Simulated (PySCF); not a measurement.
CF3O3S, charge -1, multiplicity 1.

```xyz
8

O      1.2483     0.7207    -1.2406
S      0.0000     0.0000    -0.9236
O     -1.2483     0.7207    -1.2406
O      0.0000    -1.4414    -1.2406
C      0.0000     0.0000     0.9484
F      0.0000     1.2450     1.4394
F      1.0782    -0.6225     1.4394
F     -1.0782    -0.6225     1.4394
```
Charge -1, spin multiplicity 1.

Geometry: PBE0-D3(BJ)/def2-SVPD. The spin state was assumed, not searched. The isomer is the one that the SMILES or the coordinates give; other isomers of the formula were not compared.

Level of theory: PySCF with PBE/pcSseg-1. Non-relativistic, no solvent.

Computed absolute GIAO shielding of each atom: isotropic value and principal components (ppm):
```
atom  σ(iso)    σ11    σ22    σ33   span
----  ------  -----  -----  -----  -----
O1      88.3   36.2   58.4  170.1  133.9
S2     163.8   12.7  239.3  239.3  226.6
O3      88.3   36.2   58.4  170.1  133.9
O4      88.3   36.2   58.4  170.1  133.9
C5      46.2   44.1   47.2   47.2    3.1
F6     259.4  186.3  245.2  346.6  160.2
F7     259.4  186.4  245.2  346.6  160.2
F8     259.4  186.4  245.2  346.6  160.2
```
